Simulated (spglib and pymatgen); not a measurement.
```
CELL_PARAMETERS angstrom
      6.30141    -1.97138     0.00000
      6.30141     1.97138     0.00000
     -3.71106     0.00000     7.77166
ATOMIC_POSITIONS crystal
  In 0.00000 0.00000 0.00000
  Bi 0.79566 0.79566 0.27516
  Bi 0.20434 0.20434 0.72484
  S  0.16340 0.16340 0.31688
  S  0.83660 0.83660 0.68312
  S  0.37459 0.37459 0.05408
  S  0.62541 0.62541 0.94592
  Cl 0.50000 0.50000 0.50000
```

Q: Compute the reciprocal basis b1, b2, b3 (a_i·b_j = 2π δ_ij).

A: rows in 1/Å:
```
 0.4986  -1.5936   0.2381
 0.4986   1.5936   0.2381
 0.0000   0.0000   0.8085
```

Zone volume 1.285 Å⁻³.

Q: How many irreducible k-points remain of a Γ-centred 9×9×5 mesh, with time reversal?

A: 115 of 405.

Structure: Materials Project mp-559521, relaxed with DFT. Analysis: spglib and pymatgen, 0.01 Å.
